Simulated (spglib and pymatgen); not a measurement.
Space group Pnma (No. 62); a = 9.147 Å, b = 4.065 Å, c = 15.110 Å, α = 90.00°, β = 90.00°, γ = 90.00°

```csv
atom,site,symmetry,x,y,z
Ba,4c,.m.,0.4334,0.2500,0.1744
Zr,4c,.m.,0.1638,0.2500,0.9407
Se,4c,.m.,0.1693,0.2500,0.5049
Se,4c,.m.,0.0238,0.2500,0.1046
Se,4c,.m.,0.2142,0.7500,0.2870
```

Task: Generate every atomic position in the conventional cell.

Result: 20 atoms, in fractional coordinates:

```json
[
 {"atom": "Ba", "x": "0.0666", "y": "0.7500", "z": "0.6744"},
 {"atom": "Ba", "x": "0.4334", "y": "0.2500", "z": "0.1744"},
 {"atom": "Ba", "x": "0.5666", "y": "0.7500", "z": "0.8256"},
 {"atom": "Ba", "x": "0.9334", "y": "0.2500", "z": "0.3256"},
 {"atom": "Zr", "x": "0.1638", "y": "0.2500", "z": "0.9407"},
 {"atom": "Zr", "x": "0.3362", "y": "0.7500", "z": "0.4407"},
 {"atom": "Zr", "x": "0.6638", "y": "0.2500", "z": "0.5593"},
 {"atom": "Zr", "x": "0.8362", "y": "0.7500", "z": "0.0593"},
 {"atom": "Se", "x": "0.1693", "y": "0.2500", "z": "0.5049"},
 {"atom": "Se", "x": "0.3307", "y": "0.7500", "z": "0.0049"},
 {"atom": "Se", "x": "0.6693", "y": "0.2500", "z": "0.9951"},
 {"atom": "Se", "x": "0.8307", "y": "0.7500", "z": "0.4951"},
 {"atom": "Se", "x": "0.0238", "y": "0.2500", "z": "0.1046"},
 {"atom": "Se", "x": "0.4762", "y": "0.7500", "z": "0.6046"},
 {"atom": "Se", "x": "0.5238", "y": "0.2500", "z": "0.3954"},
 {"atom": "Se", "x": "0.9762", "y": "0.7500", "z": "0.8954"},
 {"atom": "Se", "x": "0.2142", "y": "0.7500", "z": "0.2870"},
 {"atom": "Se", "x": "0.2858", "y": "0.2500", "z": "0.7870"},
 {"atom": "Se", "x": "0.7142", "y": "0.7500", "z": "0.2130"},
 {"atom": "Se", "x": "0.7858", "y": "0.2500", "z": "0.7130"}
]
```

Structure: Materials Project mp-998427, relaxed with DFT. Analysis: spglib and pymatgen, 0.01 Å.
